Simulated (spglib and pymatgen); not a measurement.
Simulated powder pattern, Fe Kα, λ = 1.93735 Å (kinematic, ideal powder, no thermal factors, no anomalous dispersion; the 14 strongest lines at most, above 1 %, up to 2θ = 90°):

```json
[
 {"2θ (°)": "23.92", "I/Imax (%)": "4.6"},
 {"2θ (°)": "25.92", "I/Imax (%)": "12"},
 {"2θ (°)": "29.46", "I/Imax (%)": "100"},
 {"2θ (°)": "40.87", "I/Imax (%)": "24"},
 {"2θ (°)": "43.39", "I/Imax (%)": "5.5"},
 {"2θ (°)": "50.15", "I/Imax (%)": "28"},
 {"2θ (°)": "53.31", "I/Imax (%)": "7.4"},
 {"2θ (°)": "61.12", "I/Imax (%)": "12"},
 {"2θ (°)": "67.47", "I/Imax (%)": "29"},
 {"2θ (°)": "71.08", "I/Imax (%)": "11"},
 {"2θ (°)": "72.65", "I/Imax (%)": "3.4"},
 {"2θ (°)": "77.90", "I/Imax (%)": "11"},
 {"2θ (°)": "79.62", "I/Imax (%)": "12"},
 {"2θ (°)": "88.57", "I/Imax (%)": "5.1"}
]
```

Q: Pick the candidate that matches the pattern.
A. RbMnF3, Pm-3m (No. 221), a = b = c = 4.2325 Å, α = β = γ = 90.00°
B. CaMnF6, R-3, hexagonal axes (No. 148), a = b = 5.2412 Å, c = 14.0231 Å, α = β = 90.00°, γ = 120.00°
C. ZrMnF6, Fm-3m (No. 225), a = b = c = 8.2284 Å, α = β = γ = 90.00°
D. K2MnF4, I4/mmm (No. 139), a = b = 4.1545 Å, c = 13.2052 Å, α = β = γ = 90.00°

A: B, CaMnF6, R-3, hexagonal axes (No. 148), a = b = 5.2412 Å, c = 14.0231 Å, α = β = 90.00°, γ = 120.00°

Other candidates: RbMnF3, DFT-relaxed, Materials Project mp-558749; ZrMnF6, DFT-relaxed, Materials Project mp-1206098; K2MnF4, DFT-relaxed, Materials Project mp-557610.

The structure is the DFT-relaxed one (GGA, GGA+U or r2SCAN) of Materials Project entry mp-1387972. By spglib and pymatgen, symprec 0.01 Å.
